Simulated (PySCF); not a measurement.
Gas-phase reaction: 2 SiH2(NH2)2 + 3 SiHF3 ⇌ 2 SiF4.NH3 + 2 H2SiNH + SiH3F

Energies from PySCF (xtb for GFN2), thermal terms from the rigid-rotor harmonic-oscillator model, ideal gas at 1 bar. † marks an energy on the PBE0/def2-TZVP geometry and frequencies; other levels use their own. MP2 freezes the core. 6-31G* has spherical d functions here. All species are closed-shell singlets. B3LYP is the form with VWN-RPA correlation. Adducts (SiF4.NH3) have no counterpoise correction, and HF, PBE, BLYP, B3LYP and PBE0 lack dispersion. SiH2(NH2)2, SiF4.NH3, H2SiNH: computed as isolated molecules; such fragments, hydroxides, amides, oligomers or adducts are transient or little studied in the gas. MP2 isn't extrapolated to the basis-set limit.

```json
[
 {"level": "B3LYP/6-31G*", "ΔH°(298 K), kJ": "447"},
 {"level": "GFN2-xTB", "ΔH°(298 K), kJ": "(withheld)"},
 {"level": "HF/6-31G*", "ΔH°(298 K), kJ": "550"},
 {"level": "M06-2X/def2-TZVP†", "ΔH°(298 K), kJ": "518"},
 {"level": "MP2/def2-TZVPP†", "ΔH°(298 K), kJ": "(withheld)"},
 {"level": "PBE/def2-SVP", "ΔH°(298 K), kJ": "405"},
 {"level": "PBE/def2-TZVP†", "ΔH°(298 K), kJ": "467"},
 {"level": "PBE0/def2-QZVP†", "ΔH°(298 K), kJ": "517"},
 {"level": "PBE0/def2-SVP†", "ΔH°(298 K), kJ": "(withheld)"},
 {"level": "ωB97X-V/def2-TZVP†", "ΔH°(298 K), kJ": "(withheld)"}
]
```

Question: Fill in the missing entries.

Answer: 
- GFN2-xTB, ΔH°(298 K), kJ: 334
- MP2/def2-TZVPP†, ΔH°(298 K), kJ: 511
- PBE0/def2-SVP†, ΔH°(298 K), kJ: 439
- ωB97X-V/def2-TZVP†, ΔH°(298 K), kJ: 522
